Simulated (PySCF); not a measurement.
Gas-phase reaction: 3 GaHCl2 = GaH + H2 + 2 GaCl3

Method: PySCF energies plus ideal-gas RRHO corrections (1 bar). † marks an energy on the PBE0/def2-TZVP geometry and frequencies; other levels use their own. All species are closed-shell singlets. Ga: all electrons, no relativistic terms. GaHCl2, GaH: computed as isolated molecules; such fragments, hydroxides, amides, oligomers or adducts are transient or little studied in the gas.

| level | ΔH°(298 K), kJ |
|---|---|
| BLYP/def2-TZVP† | 98 |
| M06-2X/def2-TZVP† | … |
| PBE/def2-TZVP† | 122 |
| PBE0/def2-SVP† | … |
| PBE0/def2-TZVP | 132 |
| r2SCAN/def2-TZVP† | … |

### Question
What belongs in the gaps?

### Answer

- M06-2X/def2-TZVP†, ΔH°(298 K), kJ: 115
- PBE0/def2-SVP†, ΔH°(298 K), kJ: 142
- r2SCAN/def2-TZVP†, ΔH°(298 K), kJ: 140
